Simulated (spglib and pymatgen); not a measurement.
```
K2Te3
1.0
   16.04230     0.00000     0.00000
    0.00000    10.22366     0.00000
    0.00000     0.00000     4.66032
K Te
8 12
Direct
  0.37698   0.97108   0.72063
  0.62302   0.02892   0.27937
  0.12302   0.02892   0.22063
  0.87698   0.97108   0.77937
  0.87698   0.52892   0.77937
  0.12302   0.47108   0.22063
  0.62302   0.47108   0.27937
  0.37698   0.52892   0.72063
  0.48267   0.75000   0.19076
  0.51733   0.25000   0.80924
  0.01733   0.25000   0.69076
  0.98267   0.75000   0.30924
  0.26037   0.75000   0.29677
  0.73963   0.25000   0.70323
  0.23963   0.25000   0.79677
  0.76037   0.75000   0.20323
  0.12289   0.75000   0.68325
  0.87711   0.25000   0.31675
  0.37711   0.25000   0.18325
  0.62289   0.75000   0.81675
```

**Question.** Give the reciprocal lattice vectors (with 2π) and the volume of the Brillouin zone.

**Answer.** rows in 1/Å:
```
0.3917  0.0000  0.0000
0.0000  0.6146  0.0000
0.0000  0.0000  1.3482
```

Zone volume 0.3245 Å⁻³.

**Question.** How many irreducible k-points remain of a Γ-centred 2×4×7 mesh, with time reversal?

**Answer.** 24 of 56.

Coordinates from mp-7289 of the Materials Project (computed, not measured). Worked out with spglib and pymatgen to 0.01 Å.
